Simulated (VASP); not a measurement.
# TlRu with vdW-DF-cx: from relaxation to properties, part 4 of 5

What structure does TlRu take at this level, and what are its properties? The cell is invented: other elements were put on sites of a known structure type. It may not be a known or stable phase.

VASP 6.6.1; vdW-DF-cx; plane waves and PAW (Tl_d, Ru_pv); invented cell.

Still holding for the runs below: This run has no spin polarisation. Its electron count is odd, so without a moment it is a metal by construction. The k-mesh is coarse for a metal.

So far. Step 5 (Bands along the symmetry lines (vdW-DF-cx)): There is no gap at this level. Step 6 (Density of states (vdW-DF-cx)): The finer mesh and the other smearing move the Fermi level by +0.03 eV from the 8×8×5 run, a small shift, which tests the Fermi level alone. Of the states within 0.3 eV of the Fermi level, the largest shares in the PAW spheres are Ru d 81 %. The rest lies in smaller channels or between the spheres. The relaxed cell has a = 3.076, c = 4.329 Å (conventional setting).

### Step 7. Vibrations at Γ (vdW-DF-cx)

Zone-centre modes test whether the atoms sit at a minimum within this cell. IBRION = 6 takes the force constants from differences of forces between displaced cells, so the forces must be tight.

Contents of INCAR:

```
SYSTEM = TlRu
PREC = Accurate
ENCUT = 400
EDIFF = 1E-08
NELM = 100
ISMEAR = 1
SIGMA = 0.2
LREAL = .FALSE.
ALGO = Normal
GGA = CX
AGGAC = 0
LUSE_VDW = .TRUE.
LASPH = .TRUE.
LORBIT = 11
LWAVE = .FALSE.
LCHARG = .FALSE.
IBRION = 6
NFREE = 2
POTIM = 0.015
ISIF = 2
NSW = 1
```

Contents of POSCAR:

```
TlRu
1.0
    3.0760099703      0.0000000000      0.0000000000
   -1.5380049852      2.6639027780      0.0000000000
    0.0000000000      0.0000000000      4.3294129684
Tl Ru
1 1
Direct
    0.0000000000      0.0000000000      0.5000000000
    0.6666666700      0.3333333300      0.0000000000
```

Contents of KPOINTS:

```
Automatic mesh
0
Gamma
8 8 5
0 0 0
```

PAW data sets: Tl_d and Ru_pv (PBE family, release 64).

Run with:

```sh
$ mpirun -np 1 vasp_std
```

What it wrote:

```text
[... set-up lines as in an earlier step ...]
 entering main loop
       N       E                     dE             d eps       ncg     rms          rms(c)
[... 11 cycles as in an earlier step ...]
DAV:  12    -0.451997123750E+01    0.10546E-06   -0.12013E-06  1172   0.884E-03    0.301E-03
DAV:  13    -0.451997124489E+01   -0.73869E-08   -0.82604E-08  1170   0.316E-03
   1 F= -.45199712E+01 E0= -.45216394E+01  d E =0.500441E-02
 Found     4 degrees of freedom:
 Finite differences POTIM= 0.01500 DOF=   4
 bond charge predicted
       N       E                     dE             d eps       ncg     rms          rms(c)
DAV:   1    -0.451869751607E+01    0.12737E-02   -0.16424E+00  3471   0.654E+00    0.558E-02
DAV:   2    -0.451965673108E+01   -0.95922E-03   -0.96971E-03  3702   0.807E-01    0.258E-02
DAV:   3    -0.451966080886E+01   -0.40778E-05   -0.10732E-04  3921   0.694E-02    0.167E-02
DAV:   4    -0.451965968195E+01    0.11269E-05   -0.71980E-06  3750   0.202E-02    0.488E-03
DAV:   5    -0.451965977946E+01   -0.97508E-07   -0.77054E-07  3724   0.646E-03    0.194E-03
DAV:   6    -0.451965979688E+01   -0.17420E-07   -0.83126E-08  2853   0.214E-03    0.101E-03
DAV:   7    -0.451965979516E+01    0.17212E-08   -0.35874E-08  3576   0.134E-03
   2 F= -.45196598E+01 E0= -.45213261E+01  d E =0.499883E-02
[...]
3 F= -.45196598E+01 E0= -.45213261E+01  d E =0.499880E-02
[...]
4 F= -.45185902E+01 E0= -.45202601E+01  d E =0.500970E-02
[...]
5 F= -.45185902E+01 E0= -.45202601E+01  d E =0.500967E-02
[...]
6 F= -.45196606E+01 E0= -.45213269E+01  d E =0.499883E-02
[...]
7 F= -.45196606E+01 E0= -.45213268E+01  d E =0.499871E-02
[...]
8 F= -.45185816E+01 E0= -.45202515E+01  d E =0.500981E-02
 Finite differences progress:
  Degree of freedom:   4/  4
  Displacement:        1/  2
  Total:               7/  8
 bond charge predicted
       N       E                     dE             d eps       ncg     rms          rms(c)
DAV:   1    -0.449436707865E+01    0.24214E-01   -0.49132E+00  1538   0.292E+01    0.331E-01
DAV:   2    -0.451886254597E+01   -0.24495E-01   -0.25584E-01  1382   0.359E+00    0.193E-01
DAV:   3    -0.451866356915E+01    0.19898E-03   -0.30575E-03  1527   0.372E-01    0.100E-01
DAV:   4    -0.451858572457E+01    0.77845E-04   -0.42007E-04  1428   0.187E-01    0.309E-02
DAV:   5    -0.451858172326E+01    0.40013E-05   -0.49526E-05  1417   0.538E-02    0.155E-02
DAV:   6    -0.451858129899E+01    0.42428E-06   -0.74113E-06  1495   0.205E-02    0.498E-03
DAV:   7    -0.451858143760E+01   -0.13861E-06   -0.39453E-07  1486   0.751E-03    0.109E-03
DAV:   8    -0.451858144262E+01   -0.50186E-08   -0.30049E-08  1588   0.227E-03
   9 F= -.45185814E+01 E0= -.45202514E+01  d E =0.500973E-02
 Finite differences progress:
  Degree of freedom:   4/  4
  Displacement:        2/  2
  Total:               8/  8
```

Run time: 4.5 min. Hardware: 1 MPI rank of Intel Xeon Platinum 8488C (Sapphire Rapids), shared host; peak memory 0.31 GiB.

OUTCAR, selected parts (step 7):

```text
   NELECT =      27.0000    total number of electrons

 E-fermi :  10.2386

 k-point     1 :       0.0000    0.0000    0.0000
  band No.  band energies     occupation
    ...
     11       8.7649      2.00000
     12       8.7649      2.00000
     13       9.5298      2.00001
     14      10.1493      1.67899
     15      10.1493      1.67899
     16      15.1048      0.00000
     17      22.1544      0.00000

Total vdW correction in eV:      3.9624112

  Total       -0.0061286     -0.0061286      0.0187566      0.0000000      0.0000000     -0.0000000
  in kB       -0.2767797     -0.2767797      0.8470882      0.0000000      0.0000000     -0.0000000
  external PRESSURE =       0.0978429 kB  Pullay stress =       0.0000000 kB

 POSITION                                       TOTAL-FORCE (eV/Angst)
 -----------------------------------------------------------------------------------
      0.00000      0.00000      2.16471         0.000000     -0.000000     -0.184985
      1.53801      0.88797     -0.01500        -0.000000      0.000000      0.184985
 -----------------------------------------------------------------------------------
    total drift:                               -0.000015      0.000009      0.000619

  FREE ENERGIE OF THE ION-ELECTRON SYSTEM (eV)
  ---------------------------------------------------
  free  energy   TOTEN  =        -4.5185814426 eV

  energy  without entropy=       -4.5235911722  energy(sigma->0) =       -4.52025135

Total vdW correction in eV:      3.9624121

 Eigenvectors and eigenvalues of the dynamical matrix
 ----------------------------------------------------

   1 f  =    6.672551 THz    41.924875 2PiTHz  222.572348 cm-1    27.595442 meV
             X         Y         Z           dx          dy          dz
      0.000000  0.000000  2.164706     0.000000    0.000000   -0.574716
      1.538005  0.887968  0.000000     0.000000    0.000000    0.818353

   2 f  =    3.102028 THz    19.490619 2PiTHz  103.472526 cm-1    12.828952 meV
             X         Y         Z           dx          dy          dz
      0.000000  0.000000  2.164706     0.010086   -0.575479   -0.000000
      1.538005  0.887968  0.000000    -0.014330    0.817628    0.000000

   3 f  =    3.102028 THz    19.490619 2PiTHz  103.472526 cm-1    12.828952 meV
             X         Y         Z           dx          dy          dz
      0.000000  0.000000  2.164706     0.575479    0.010086    0.000000
      1.538005  0.887968  0.000000    -0.817628   -0.014330    0.000000

   4 f/i=    0.001284 THz     0.008066 2PiTHz    0.042822 cm-1     0.005309 meV
             X         Y         Z           dx          dy          dz
      0.000000  0.000000  2.164706    -0.813692    0.081405    0.000000
      1.538005  0.887968  0.000000    -0.572709    0.057296    0.000000

   5 f/i=    0.001284 THz     0.008066 2PiTHz    0.042822 cm-1     0.005309 meV
             X         Y         Z           dx          dy          dz
      0.000000  0.000000  2.164706    -0.081405   -0.813692   -0.000000
      1.538005  0.887968  0.000000    -0.057296   -0.572709    0.000000

   6 f/i=    0.004186 THz     0.026304 2PiTHz    0.139641 cm-1     0.017313 meV
             X         Y         Z           dx          dy          dz
      0.000000  0.000000  2.164706     0.000000   -0.000000    0.818353
      1.538005  0.887968  0.000000     0.000000    0.000000    0.574716

 ELASTIC MODULI CONTR FROM IONIC RELAXATION (kBar)
 Direction    XX          YY          ZZ          XY          YZ          ZX
 --------------------------------------------------------------------------------
 XX        -125.3671    125.3671     -0.0000      0.0000      0.0000      0.0000
 YY         125.3671   -125.3671     -0.0000      0.0000      0.0000     -0.0000
 ZZ          -0.0000     -0.0000     -0.0000      0.0000      0.0000     -0.0000
 XY           0.0000      0.0000      0.0000   -125.3671      0.0000      0.0000
 YZ           0.0000      0.0000      0.0000      0.0000      0.0000      0.0000
 ZX           0.0000     -0.0000     -0.0000      0.0000      0.0000     -0.0000
 --------------------------------------------------------------------------------

[... 8 parts as in an earlier step ...]

[... 9 further parts left out ...]
```

CONTCAR:

```
TlRu
   1.00000000000000
     3.0760099702999999    0.0000000000000000    0.0000000000000000
    -1.5380049852000000    2.6639027780000002    0.0000000000000000
     0.0000000000000000    0.0000000000000000    4.3294129683999998
  Tl              Ru
     1     1
Direct
     0.0000000000000000    0.0000000000000000    0.5000000000000000
     0.6666666699999979    0.3333333300000021   -0.0034646729497702
```

The last energy, forces, stress and levels in OUTCAR belong to the last displaced cell, not to the cell of POSCAR.

This step gave:

| Item | Value |
| --- | --- |
| irreducible k-points | 30 |
| pressure of the cell | -0.01328 GPa |
| largest force of the cell | 0 eV/Å |

The modes at Γ (shares of kinetic energy by element, %):

| mode | frequency (cm⁻¹) | symmetry | Tl % | Ru % |
| --- | --- | --- | --- | --- |
| 1 | -0.1 | acoustic | 67 | 33 |
| 2 | 0.0 | acoustic | 67 | 33 |
| 3 | 0.0 | acoustic | 67 | 33 |
| 4 | 103.5 | E' | 33 | 67 |
| 5 | 103.5 | E' | 33 | 67 |
| 6 | 222.6 | A2'' | 33 | 67 |

Displacements in mode 5 (103.5 cm⁻¹), the largest set to 1:
```
Tl1  0.01 -0.49  0.00
Ru2 -0.02  1.00  0.00
```

Displacements in mode 6 (222.6 cm⁻¹), the largest set to 1:
```
Tl1  0.00  0.00 -0.49
Ru2  0.00  0.00  1.00
```

The three acoustic modes lie within 0.1 cm⁻¹ of zero, and all others are real. By the characters of their eigenvectors the optical modes sort into (cm⁻¹) Raman active: E' 103; infrared active: E' 103, A2'' 223.

### Step 8. Core-level energies (vdW-DF-cx)

ICORELEVEL = 1 prints the core eigenvalues in the potential of the ground state.

Changes to INCAR since step 7:

```diff
@@ -3,3 +3,3 @@
 ENCUT = 400
-EDIFF = 1E-08
+EDIFF = 1E-06
 NELM = 100
@@ -16,6 +16,2 @@
 LCHARG = .FALSE.
-IBRION = 6
-NFREE = 2
-POTIM = 0.015
-ISIF = 2
-NSW = 1
+ICORELEVEL = 1
```

POSCAR is that of step 7.

KPOINTS is that of step 7.

Run with:

```sh
$ mpirun -np 1 vasp_std
```

What it wrote:

```text
[... set-up lines as in an earlier step ...]
 entering main loop
       N       E                     dE             d eps       ncg     rms          rms(c)
[... 12 cycles as in an earlier step ...]
   1 F= -.45199712E+01 E0= -.45216395E+01  d E =0.500479E-02
```

The job ended after 32 s (1 MPI rank; peak memory 0.25 GiB).

From OUTCAR (step 8):

```text
   NELECT =      27.0000    total number of electrons

 the core state eigenenergies are
   1-  1s -85579.6650  2s -15222.5943  2p -13086.2885  3s  -3622.3855  3p  -3007.8386
       3d  -2372.4848  4s   -797.1277  4p   -595.7646  4d   -360.1082  4f    -99.3329
       5s   -116.2361  5p    -61.3465
   2-  1s -21918.9311  2s  -3139.1541  2p  -2809.6982  3s   -540.8523  3p   -432.6243
       3d   -258.6088  4s    -61.5389

 E-fermi :  10.2387

Total vdW correction in eV:      3.9624203

Total vdW correction in eV:      3.9624343

[... 19 parts as in an earlier step ...]

[... 2 further parts left out ...]
```

These are scalar-relativistic Kohn-Sham levels of the ground state, with no core hole, so they are not binding energies.

Numbers from this step:

| Item | Value |
| --- | --- |
| SCF cycles | 12 |
| free energy (TOTEN) | -4.520 eV |
| Fermi energy | 10.24 eV |
| pressure | -0.03319 GPa |

Kohn-Sham core levels. Core levels, by row:

| atom | shell | level below the Fermi level (eV) |
| --- | --- | --- |
| Tl1 | 1s | 85590 |
| Tl1 | 2s | 15233 |
| Tl1 | 2p | 13096 |
| Tl1 | 3s | 3633 |
| Tl1 | 3p | 3018 |
| Tl1 | 3d | 2383 |
| Tl1 | 4s | 807.4 |
| Tl1 | 4p | 606 |
| Tl1 | 4d | 370.3 |
| Tl1 | 4f | 109.6 |
| Tl1 | 5s | 126.5 |
| Tl1 | 5p | 71.59 |
| Ru2 | 1s | 21929 |
| Ru2 | 2s | 3149 |
| Ru2 | 2p | 2820 |
| Ru2 | 3s | 551.1 |
| Ru2 | 3p | 442.9 |
| Ru2 | 3d | 268.8 |
| Ru2 | 4s | 71.78 |

### Step 9. Field gradients at the nuclei (vdW-DF-cx)

Field gradients probe how far the charge around each nucleus departs from cubic symmetry; LASPH keeps the non-spherical terms inside the spheres.

Changes to INCAR since step 8:

```diff
@@ -3,3 +3,3 @@
 ENCUT = 400
-EDIFF = 1E-06
+EDIFF = 1E-07
 NELM = 100
@@ -16,2 +16,2 @@
 LCHARG = .FALSE.
-ICORELEVEL = 1
+LEFG = .TRUE.
```

POSCAR is that of step 8.

KPOINTS is that of step 8.

Run with:

```sh
$ mpirun -np 1 vasp_std
```

What it wrote:

```text
[... set-up lines as in an earlier step ...]
 entering main loop
       N       E                     dE             d eps       ncg     rms          rms(c)
[... 12 cycles as in an earlier step ...]
DAV:  13    -0.451997124622E+01   -0.87257E-08   -0.78473E-08   617   0.316E-03
ion   1
     0.0000000    -0.0000000    -0.0000000    -2.2028508    -0.0000000    -0.0000001
     0.0000685    -0.0000000    -0.0000000    -2.2028507    -0.0000000    -0.0000001
     0.0000943    -0.0000000    -0.0000000    -2.2028506    -0.0000000    -0.0000001
     0.0001298    -0.0000000    -0.0000000    -2.2028505    -0.0000000    -0.0000001
     0.0001788    -0.0000000    -0.0000000    -2.2028504    -0.0000000    -0.0000001

     0.0000000    -0.0000001    -0.0000000   302.0330150    -0.0000000    -0.0000041
     0.0000685    -0.0000001    -0.0000000   301.4093132    -0.0000000    -0.0000041
     0.0000943    -0.0000001    -0.0000000   301.1119330    -0.0000000    -0.0000041
     0.0001298    -0.0000001    -0.0000000   300.6586497    -0.0000000    -0.0000041
     0.0001788    -0.0000001    -0.0000000   299.9707469    -0.0000000    -0.0000041

ion   2
     0.0000000    -0.0000000    -0.0000000    12.2801070    -0.0000000    -0.0000002
     0.0000541    -0.0000000    -0.0000000    12.2801068    -0.0000000    -0.0000002
     0.0000746    -0.0000000    -0.0000000    12.2801067    -0.0000000    -0.0000002
     0.0001027    -0.0000000    -0.0000000    12.2801065    -0.0000000    -0.0000002
     0.0001414    -0.0000000    -0.0000000    12.2801061    -0.0000000    -0.0000002

     0.0000000    -0.0000003    -0.0000000    48.5334620    -0.0000000    -0.0000098
     0.0000541    -0.0000003    -0.0000000    48.5397677    -0.0000000    -0.0000098
     0.0000746    -0.0000003    -0.0000000    48.5432056    -0.0000000    -0.0000098
     0.0001027    -0.0000003    -0.0000000    48.5487249    -0.0000000    -0.0000098
     0.0001414    -0.0000003    -0.0000000    48.5575478    -0.0000000    -0.0000098

   1 F= -.45199712E+01 E0= -.45216394E+01  d E =0.500441E-02
```

Elapsed: 22 s, on 1 MPI rank; peak memory 0.25 GiB.

Parts of OUTCAR (step 9):

```text
   NELECT =      27.0000    total number of electrons

 E-fermi :  10.2387

 k-point     1 :       0.0000    0.0000    0.0000
  band No.  band energies     occupation
    ...
     11       8.7650      2.00000
     12       8.7650      2.00000
     13       9.5287      2.00001
     14      10.1493      1.67894
     15      10.1493      1.67894
     16      15.1057      0.00000
     17      22.4747      0.00000

Total vdW correction in eV:      3.9624295

  Total       -0.0099281     -0.0099281      0.0112358      0.0000000      0.0000000      0.0000000
  in kB       -0.4483745     -0.4483745      0.5074351      0.0000000      0.0000000      0.0000000
  external PRESSURE =      -0.1297713 kB  Pullay stress =       0.0000000 kB

  FREE ENERGIE OF THE ION-ELECTRON SYSTEM (eV)
  ---------------------------------------------------
  free  energy   TOTEN  =        -4.5199712462 eV

  energy  without entropy=       -4.5249756605  energy(sigma->0) =       -4.52163938

Total vdW correction in eV:      3.9624321

 Electric field gradients after diagonalization (V/A^2)
 (convention: |V_zz| > |V_xx| > |V_yy|)
----------------------------------------------------------------------
 ion       V_xx      V_yy      V_zz     asymmetry (V_yy - V_xx)/ V_zz
----------------------------------------------------------------------
   1     190.607   190.607  -381.213       0.000
   2      29.279    29.275   -58.554       0.000
----------------------------------------------------------------------

[... 11 parts as in an earlier step ...]

[... 7 further parts left out ...]
```

Numbers from this step:

| Property | Result |
| --- | --- |
| SCF cycles | 13 |
| pressure | -0.01298 GPa |

Electric field gradients, by row:

| atom | Vxx (V/Å²) | Vyy (V/Å²) | Vzz (V/Å²) | asymmetry |
| --- | --- | --- | --- | --- |
| Tl1 | 190.6 | 190.6 | -381.2 | 0 |
| Ru2 | 29.28 | 29.27 | -58.55 | 0 |

The largest gradient, -381.21 V/Å², sits on Tl1; the stable nuclei of Tl have no quadrupole moment in their ground state, so NMR and NQR don't see it.

[end of part 4 of 5]

[Lines on the potential files, build, host, timing and source positions are cut from VASP's logs without a mark.]

[Logs are printed without paths, hosts, clocks, repeated set-up lines and the standing remarks that a program may print on its own settings, such as how far it seeks lower states.]

[Hosts, paths, dates, database ids (printed as entryN), source tags and the programs' standing remarks are cut or masked in the printed files.]

[A measured line is paired with the nearest computed mode of its activity, which favours agreement.]

[In band tables of VASP the shares of atoms and orbitals are scaled to a sum of 1 inside the atoms' spheres.]
